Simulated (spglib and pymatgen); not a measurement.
An unreduced description of a crystal follows.

```
CELL_PARAMETERS angstrom
     -4.36395    -4.30210    -1.36034
      4.08645     0.90205    -1.47938
      0.02263    -3.56611    11.20535
ATOMIC_POSITIONS crystal
  Ni 0.66612 0.50735 0.07781
  Ni 0.16612 0.50735 0.07781
  Ni 0.04247 0.76005 0.45416
  Ni 0.78977 0.25465 0.70146
  Sb 0.16612 0.50735 0.57781
  Sb 0.03790 0.75091 0.94959
  Sb 0.66612 0.50735 0.57781
  Sb 0.79434 0.26379 0.20603
  Tb 0.40490 0.48491 0.31659
  Tb 0.42734 0.52979 0.83903
```

**Question.** Find the space group, the conventional cell and the occupied Wyckoff positions.

**Answer.** Tetragonal, point group 4/mmm, Pearson symbol tP10; the primitive cell holds 10 atoms. Sites, in one of the equivalent choices of origin:

Space group P4/nmm, origin choice 1 (No. 129); a = b = 4.4386 Å, c = 9.9436 Å, α = β = γ = 90.00°

```csv
atom,site,symmetry,x,y,z
Tb,2c,4mm,0.0000,0.5000,0.2388
Ni,2a,-4m2,0.0000,0.0000,0.0000
Ni,2c,4mm,0.5000,0.0000,0.3763
Sb,2b,-4m2,0.5000,0.5000,0.5000
Sb,2c,4mm,0.5000,0.0000,0.1282
```

Coordinates from mp-1086656 of the Materials Project (computed, not measured). (spglib and pymatgen; tolerance 0.01 Å.)
